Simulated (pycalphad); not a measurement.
Source of the numbers: pycalphad with the COST 507 light-alloy database (1999); pressure 1 atm. The data set is of 1999 and partly superseded. Phase fractions are per mole of atoms.

Question: Give the equilibrium state of Mg-13.44Al-1.51Li (at.%) at 750 K.

Answer: HCP_A3, fraction 0.709, with 8.4 Al, 1.2 Li at.%; LIQUID, fraction 0.291, with 25.7 Al, 2.3 Li at.%.

Question: Give the equilibrium state of Mg-13.44Al-1.51Li (at.%) at 450 K.

Answer: HCP_A3, fraction 0.721, with 2.3 Al, 0.38 Li at.%; ALMG_GAMMA, fraction 0.254, with 41.4 Al, no Li at.%; ALLI, fraction 0.025, with 50.8 Al, 49.0 Li at.%.

Database names, with the compositions (at.%) that they take in these runs: ALMG_GAMMA: Mg 59 Al 41; ALLI: Al 51 Li 49 Mg 0. HCP_A3 is hcp. An entry "none" or "no" means that the model of the phase leaves that element out.
